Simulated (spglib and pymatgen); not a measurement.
**GdEr4Al15: one structure**

A powder of GdEr₄Al₁₅ is trigonal.

Simulated powder pattern, Cu Kα1, λ = 1.54056 Å (kinematic, ideal powder, no thermal factors, no anomalous dispersion; the 18 strongest lines at most, above 1 %, up to 2θ = 90°):

```tsv
2θ (°)	I/Imax (%)
17.49	20
19.50	70
20.89	28
24.23	74
26.11	69
29.25	100
35.40	54
36.22	25
37.75	53
38.33	71
39.60	68
42.53	20
44.16	28
48.46	51
49.98	20
51.86	21
60.65	39
73.70	43
```

**Question.** Assign Miller indices and find the cell.

**Answer.** Centring R, a = b = 6.102 Å, c = 35.712 Å, α = β = 90.00°, γ = 120.00°. Lines: 17.49° (0 1 -1 2), 19.50° (1 0 -1 4), 20.89° (0 1 -1 5), 24.23° (1 0 -1 7), 26.11° (0 1 -1 8), 29.25° (1 1 -2 0), 35.40° (0 2 -2 4), 36.22° (2 0 -2 5), 37.75° (0 0 0 15), 38.33° (0 2 -2 7), 39.60° (2 0 -2 8), 42.53° (0 2 -2 10), 44.16° (2 0 -2 11), 48.46° (1 1 -2 15), 49.98° (1 2 -3 8), 51.86° (3 0 -3 0), 60.65° (2 2 -4 0), 73.70° (2 2 -4 15). The structure behind the pattern has space group R-3m, hexagonal axes (No. 166); the lines alone need not fix it.

Structure: Materials Project mp-1190803, relaxed with DFT. Worked out with spglib and pymatgen to 0.01 Å.
